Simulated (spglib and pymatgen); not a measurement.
```
CELL_PARAMETERS angstrom
      5.10106     0.00000     0.00000
     -2.55053     4.41765     0.00000
      0.00000     0.00000     7.83901
ATOMIC_POSITIONS crystal
  Mg 0.00000 0.00000 0.00000
  Ni 0.50000 0.50000 0.75085
  Ni 0.50000 0.50000 0.24915
  Ni 0.00000 0.50000 0.75085
  Ni 0.00000 0.50000 0.24915
  Ni 0.50000 0.00000 0.75085
  Ni 0.50000 0.00000 0.24915
  Ge 0.66667 0.33333 0.00000
  Ge 0.33333 0.66667 0.00000
  Ge 0.66667 0.33333 0.50000
  Ge 0.33333 0.66667 0.50000
  Ge 0.00000 0.00000 0.66054
  Ge 0.00000 0.00000 0.33946
```

**Question.** Compute the reciprocal basis b1, b2, b3 (a_i·b_j = 2π δ_ij).

**Answer.** rows in 1/Å:
```
1.2317  0.7111  0.0000
0.0000  1.4223  0.0000
0.0000  0.0000  0.8015
```

Zone volume 1.404 Å⁻³.

**Question.** How many irreducible k-points remain of a Γ-centred 12×12×6 mesh, with time reversal?

**Answer.** 76 of 864.

Coordinates from mp-1104779 of the Materials Project (computed, not measured). Analysis: spglib and pymatgen, 0.01 Å.
